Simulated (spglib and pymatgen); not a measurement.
Simulated powder pattern, Co Kα, λ = 1.79026 Å (kinematic, ideal powder, no thermal factors, no anomalous dispersion; the 14 strongest lines at most, above 1 %, up to 2θ = 90°):

| 2θ (°) | I/Imax (%) |
|---|---|
| 19.56 | 2.2 |
| 21.59 | 6.1 |
| 27.32 | 2.3 |
| 33.82 | 100 |
| 35.47 | 2.3 |
| 39.02 | 5.1 |
| 39.72 | 2.4 |
| 45.03 | 2.4 |
| 56.36 | 20 |
| 56.89 | 40 |
| 67.38 | 26 |
| 68.33 | 12 |
| 83.81 | 6.5 |
| 85.59 | 3.1 |

**Question.** Pick the candidate that matches the pattern.
(A) AlCuSeS, I2₁2₁2₁ (No. 24), a = 5.4738 Å, b = 5.4883 Å, c = 10.8694 Å, α = β = γ = 90.00°
(B) GaCuSeS, I2₁2₁2₁ (No. 24), a = 5.4710 Å, b = 5.4782 Å, c = 10.8678 Å, α = β = γ = 90.00°
(C) AlGa(CuS2)2, I-4 (No. 82), a = b = 5.3609 Å, c = 10.5408 Å, α = β = γ = 90.00°
(D) AlIn(CuS2)2, I-4 (No. 82), a = b = 5.4744 Å, c = 10.8414 Å, α = β = γ = 90.00°

**Answer.** C, AlGa(CuS2)2, I-4 (No. 82), a = b = 5.3609 Å, c = 10.5408 Å, α = β = γ = 90.00°

Other candidates: AlIn(CuS2)2, DFT-relaxed, Materials Project mp-1229077; GaCuSeS, DFT-relaxed, Materials Project mp-1224872; AlCuSeS, DFT-relaxed, Materials Project mp-1229065.

Structure: Materials Project mp-1228907, relaxed with DFT. By spglib and pymatgen, symprec 0.01 Å.
